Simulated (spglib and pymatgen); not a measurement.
## KCd(NO$_{2}$)$_{3}$: one structure

A powder of KCd(NO₂)₃ is trigonal.

Simulated powder pattern, Cu Kα, λ = 1.54184 Å (kinematic, ideal powder, no thermal factors, no anomalous dispersion; the 18 strongest lines at most, above 1 %, up to 2θ = 90°):

```json
[
 {"2θ (°)": "16.26", "I/Imax (%)": "100"},
 {"2θ (°)": "22.91", "I/Imax (%)": "55"},
 {"2θ (°)": "23.24", "I/Imax (%)": "54"},
 {"2θ (°)": "32.86", "I/Imax (%)": "81"},
 {"2θ (°)": "36.66", "I/Imax (%)": "29"},
 {"2θ (°)": "37.08", "I/Imax (%)": "28"},
 {"2θ (°)": "40.25", "I/Imax (%)": "24"},
 {"2θ (°)": "40.44", "I/Imax (%)": "56"},
 {"2θ (°)": "41.03", "I/Imax (%)": "22"},
 {"2θ (°)": "46.81", "I/Imax (%)": "18"},
 {"2θ (°)": "47.51", "I/Imax (%)": "14"},
 {"2θ (°)": "50.21", "I/Imax (%)": "8.6"},
 {"2θ (°)": "52.90", "I/Imax (%)": "16"},
 {"2θ (°)": "53.37", "I/Imax (%)": "17"},
 {"2θ (°)": "63.41", "I/Imax (%)": "15"},
 {"2θ (°)": "63.55", "I/Imax (%)": "11"},
 {"2θ (°)": "63.97", "I/Imax (%)": "13"},
 {"2θ (°)": "64.68", "I/Imax (%)": "9.0"}
]
```

**Question.** Assign Miller indices and find the cell.

**Answer.** Centring R, a = 7.762 Å, b = 7.762 Å, c = 9.313 Å, α = 90.00°, β = 90.00°, γ = 120.00°. Lines: 16.26° (1 0 -1 1), 22.91° (1 1 -2 0), 23.24° (0 1 -1 2), 32.86° (2 0 -2 2), 36.66° (2 1 -3 1)+(3 -1 -2 1), 37.08° (2 -1 -1 3)+(1 1 -2 3), 40.25° (3 0 -3 0), 40.44° (1 2 -3 2)+(3 -2 -1 2), 41.03° (1 0 -1 4), 46.81° (2 2 -4 0), 47.51° (0 2 -2 4), 50.21° (0 3 -3 3)+(3 0 -3 3), 52.90° (3 1 -4 2)+(4 -1 -3 2), 53.37° (3 -1 -2 4)+(2 1 -3 4), 63.41° (1 4 -5 0)+(4 1 -5 0), 63.55° (5 -3 -2 2)+(2 3 -5 2), 63.97° (1 3 -4 4)+(4 -3 -1 4), 64.68° (1 1 -2 6)+(2 -1 -1 6). The structure behind the pattern has space group R3, hexagonal axes (No. 146); the lines alone need not fix it.

Coordinates from mp-11017 of the Materials Project (computed, not measured). Worked out with spglib and pymatgen to 0.01 Å.
